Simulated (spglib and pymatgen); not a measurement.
# In2Ag structure problem

```
CELL_PARAMETERS angstrom
     -3.47150     3.47150     2.78740
      3.47150    -3.47150     2.78740
      3.47150     3.47150    -2.78740
ATOMIC_POSITIONS crystal
  In 0.84544 0.65456 0.50000
  In 0.15456 0.34544 0.50000
  In 0.65456 0.15456 0.80912
  In 0.34544 0.84544 0.19088
  Ag 0.25000 0.25000 0.00000
  Ag 0.75000 0.75000 0.00000
```

Give it as an XYZ file.


```xyz
6
Lattice="-3.4715 3.4715 2.7874 3.4715 -3.4715 2.7874 3.4715 3.4715 -2.7874" Properties=species:S:1:pos:R:3 pbc="T T T"
In     1.0731     2.3984     2.7874
In     2.3984     1.0731     0.0000
In     1.0731     4.5446     0.0000
In     2.3984    -1.0731     2.7874
Ag     0.0000     0.0000     1.3937
Ag     0.0000     0.0000     4.1811
```

Coordinates from mp-19974 of the Materials Project (computed, not measured). Worked out with spglib and pymatgen to 0.01 Å.
